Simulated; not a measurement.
Unnamed-code run on SnSe2 (P-3m1, 3 atoms in the cell): self-consistent single point.

Method of the run: HSE06 (plane waves, PAW; the unnamed code).

```xyz
3
Lattice="3.7835 0.0000 0.0000 -1.8918 3.2766 0.0000 0.0000 0.0000 6.3873" Properties=species:S:1:pos:R:3 pbc="T T T"
Sn     0.0000     0.0000     0.0000
Se     1.8918     1.0922     4.8358
Se     0.0000     2.1844     1.5515
```

Reference input (self-consistent single point, DFT, HSE06, plane waves, default PAW files): basis.ecutwfc = 420 eV; kpoints.mp_grid.grid = 6 6 3; hamiltonian.xc = hse06; hamiltonian.pseudopotentials = {kind: paw}, with the files named one by one; scf.occupations.method = fixed. This run's input differs from it in these lines:

Input for the unnamed code:
```diff
@@ -10,3 +10,3 @@
 basis:
-  ecutwfc: 420.0 eV
+  ecutwfc: 295.0 eV
 kpoints:
```

Log, with long lists cut:

```
   [... inner SCF lines left out ...]
SCF 1 stopped early in 4 iterations: F = -16963.150198 eV  dr2 = 2.57e-5
Functional: x = pbe(κ = 0.804, μ = 0.2195149727645171) + 0.25 (exact − pbe) at short range (hse, ω = 0.20786987370883472 Å⁻¹), c = pbe(β = 0.06672455060314922); HSE06 as pw.x's `hse` composes it (authors' and Libxc's form: `xc: wpbeh`)
Exchange kernel: α = 0.2500, screened, ω = 0.2079 Å⁻¹, Wigner–Seitz truncation, v(0) = 1045.7634 eV·Å³, q-mesh 6×6×3, nearest image of the exchange supercell L = 19.16 Å, pair-density grid 15×15×27, without the augmentation charges, whose exchange [...]
   [... lines left out ...]
hybrid outer 2: dexx = +9.317e-7 eV, tail = 2.79e-8 eV, Δε = 2.62e-3 eV (about 8.00e-5 eV left of the loop's levels), ΔF = 1.64e-2 eV/Å (tail 2.38e-3)
Exchange kernel: α = 0.2500, screened, ω = 0.2079 Å⁻¹, Wigner–Seitz truncation, v(0) = 1045.7634 eV·Å³, q-mesh 6×6×3, nearest image of the exchange supercell L = 19.16 Å, pair-density grid 15×15×27, without the augmentation charges, whose exchange [...]
SCF 4 converged in 2 iterations: F = -16970.341734 eV  dr2 = 9.27e-11
hybrid outer 3: dexx = +4.463e-10 eV, tail = 3.21e-10 eV, Δε = 4.40e-5 eV (about 7.29e-6 eV left of the loop's levels), ΔF = 1.64e-4 eV/Å (tail 2.23e-4)
hybrid SCF converged: 3 outer / 14 inner (+4 warm-up), last move |dexx| = 4.46e-10 eV, tail = 3.21e-10 eV
Stability not checked (fock_operator)
Free energy (F): -16970.341734 eV
Frozen-core exchange: fock
Internal energy: -16970.341734 eV  (E = F + TS)
E sigma→0 (E₀):  -16970.341734 eV
Fermi energy:    7.173245 eV
--- Forces (eV/Å), atoms counted from 1 ---
  atom   1  Sn     0.00000000    -0.00000000     0.00000000
  atom   2  Se     0.00000000    -0.00000000    -0.22688734
  atom   3  Se     0.00000000     0.00000000     0.22688734
--- Stress (GPa, compression-positive) ---
        2.677789       0.000000       0.000000
        0.000000       2.677789       0.000000
        0.000000       0.000000       2.429186
  P = ⅓ Tr σ = 2.5949 GPa (25.949 kbar)
  The stress holds the Pulay correction. Without it, at fixed plane waves, as pw.x and ABINIT print it: P = -0.4948 GPa
```

The run converged, with 18 iterations in all over 4 SCF loops. Against the reference run the free energy rises by 46.4 meV/atom, the pressure goes from 2.49 to 2.59 GPa, the largest force goes from 0.216 to 0.227 eV/Å and the gap on the mesh hardly changes (1.462 to 1.460 eV).

The starting cell comes from a database of computed structures (which also holds hypothetical and non-ambient phases and stackings), without a prior relaxation at this level. Its lattice was rescaled by a random factor within 2.5 % of one. The unnamed code's pressure includes its estimate of the finite-basis (Pulay) stress. Without the estimate this run gives -0.49 GPa. The cutoff lies below the one recommended for these files.
